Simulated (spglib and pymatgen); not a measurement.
Space group R-3m, hexagonal axes (No. 166); a = b = 4.0917 Å, c = 20.2579 Å, α = β = 90.00°, γ = 120.00°

```csv
atom,site,symmetry,x,y,z
Yb,3a,-3m,0.0000,0.0000,0.0000
Tl,3b,-3m,0.0000,0.0000,0.5000
S,6c,3m,0.0000,0.0000,0.2577
```

Task: How many optical modes are there at Γ, of which symmetry, and which show in IR and Raman spectra?

Result: Point group -3m, 4 atoms in the primitive cell, 12 modes. Γ = A1g + Eg + 3A2u + 3Eu. Acoustic: A2u + Eu. IR active: 2A2u + 2Eu. Raman active: A1g + Eg. Silent: none. (Labels as in phonopy's character tables, standard setting.)

Task: Can this crystal be polar, piezoelectric or chiral, and how many independent tensor components has it?

Result: 
- Point group = -3m
- Centre of inversion = yes
- Chiral (Sohncke) group = no
- Spontaneous polarisation = forbidden
- Dielectric tensor = 2 independent; non-zero ε11, ε22, ε33
- Piezoelectric tensor = all zero
- Elastic tensor = 6 independent; non-zero C11, C12, C13, C14, C22, C23, C24, C33, C44, C55, C56, C66

(Cartesian frame: a along x, b in the xy plane; Voigt indices.)

Structure: Materials Project mp-16472, relaxed with DFT. By spglib and pymatgen, symprec 0.01 Å.
